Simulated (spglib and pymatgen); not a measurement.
# TlGaI4: one structure

This cell was written in a non-standard basis with a shifted origin.

```yaml
crystal:
  lattice:
    - [8.15825, 0.00000, 0.00000]
    - [-1.56119, -8.00391, 16.10862]
    - [-6.59706, 0.00000, -16.10862]
  atoms:
    - { symbol: Ga, position: [0.32088, 0.34535, 0.34225] }
    - { symbol: Ga, position: [0.60482, 0.12929, 0.62619] }
    - { symbol: Ga, position: [0.81366, 0.62929, 0.34729] }
    - { symbol: Ga, position: [0.52972, 0.84535, 0.06335] }
    - { symbol: I, position: [0.69642, 0.72453, 0.05072] }
    - { symbol: I, position: [0.60112, 0.87798, 0.95696] }
    - { symbol: I, position: [0.22200, 0.75011, 0.57630] }
    - { symbol: I, position: [0.76579, 0.83567, 0.53255] }
    - { symbol: I, position: [0.06545, 0.33567, 0.85369] }
    - { symbol: I, position: [0.91254, 0.22453, 0.11324] }
    - { symbol: I, position: [0.36875, 0.13897, 0.15699] }
    - { symbol: I, position: [0.81980, 0.59666, 0.17564] }
    - { symbol: I, position: [0.76436, 0.13398, 0.40242] }
    - { symbol: I, position: [0.53342, 0.09666, 0.73258] }
    - { symbol: I, position: [0.31474, 0.37798, 0.51390] }
    - { symbol: I, position: [0.43812, 0.25011, 0.63882] }
    - { symbol: I, position: [0.66350, 0.63398, 0.58044] }
    - { symbol: I, position: [0.37018, 0.84066, 0.28712] }
    - { symbol: I, position: [0.47104, 0.34066, 0.10910] }
    - { symbol: I, position: [0.06909, 0.63897, 0.83585] }
    - { symbol: Tl, position: [0.16638, 0.48160, 0.20087] }
    - { symbol: Tl, position: [0.17782, 0.99304, 0.21231] }
    - { symbol: Tl, position: [0.95672, 0.98160, 0.47723] }
    - { symbol: Tl, position: [0.96816, 0.49304, 0.48867] }
```

### Question
What is the symmetry of this crystal? Give space group, standard cell and sites.

### Answer
Monoclinic, point group 2/m, Pearson symbol mP24; the primitive cell holds 24 atoms. Sites, in one of the equivalent choices of origin:

Space group P2₁/c (No. 14); a = 8.1582 Å, b = 8.0039 Å, c = 16.1841 Å, α = 90.00°, β = 95.54°, γ = 90.00°

```
atom  site  symmetry       x       y       z
----  ----  --------  ------  ------  ------
Tl      4e         1  0.2570  0.4943  0.3618
Ga      4e         1  0.2439  0.1420  0.1395
I       4e         1  0.0107  0.3483  0.1606
I       4e         1  0.1394  0.8533  0.0890
I       4e         1  0.4232  0.2628  0.0313
I       4e         1  0.4217  0.1093  0.2785
```

The structure is the DFT-relaxed one (GGA, GGA+U or r2SCAN) of Materials Project entry mp-570306. (spglib and pymatgen; tolerance 0.01 Å.)
